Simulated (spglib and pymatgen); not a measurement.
Space group Pbcm (No. 57); a = 6.1814 Å, b = 7.1479 Å, c = 11.0245 Å, α = 90.00°, β = 90.00°, γ = 90.00°

```
atom  site  symmetry       x       y       z
----  ----  --------  ------  ------  ------
Sm      4c       2..  0.6094  0.2500  0.0000
Sm      4d       ..m  0.1318  0.4672  0.2500
Si      4c       2..  0.1143  0.2500  0.0000
Se      4d       ..m  0.4273  0.1215  0.2500
O       8e         1  0.2739  0.4275  0.0321
O       8e         1  0.0490  0.7363  0.1188
```

The cell is strained by +2 % along [111]; perpendicular directions and fractional coordinates are kept.

Task: Give the symmetry of the changed crystal and its independent sites.

Result: Triclinic, point group -1 (order 2, from 8), Pearson symbol aP32. Geometry alone; nothing is said of energy. Sites in one of the equivalent settings:

Space group P-1 (No. 2); a = 6.2039 Å, b = 7.1828 Å, c = 11.1522 Å, α = 89.15°, β = 89.26°, γ = 89.52°

```csv
atom,site,symmetry,x,y,z
Sm,2i,1,0.6094,0.2500,0.5000
Sm,2i,1,0.6094,0.2500,0.0000
Sm,2i,1,0.1318,0.4672,0.2500
Sm,2i,1,0.1318,0.0328,0.7500
Si,2i,1,0.1143,0.2500,0.5000
Si,2i,1,0.1143,0.2500,0.0000
Se,2i,1,0.4273,0.1215,0.2500
Se,2i,1,0.5727,0.6215,0.2500
O,2i,1,0.2739,0.4275,0.0321
O,2i,1,0.2739,0.4275,0.4679
O,2i,1,0.2739,0.0725,0.9679
O,2i,1,0.2739,0.0725,0.5321
O,2i,1,0.0490,0.7363,0.1188
O,2i,1,0.0490,0.7363,0.3812
O,2i,1,0.9510,0.2363,0.1188
O,2i,1,0.0490,0.7637,0.6188
```

Structure: Materials Project mp-18610, relaxed with DFT. Analysis: spglib and pymatgen, 0.01 Å.
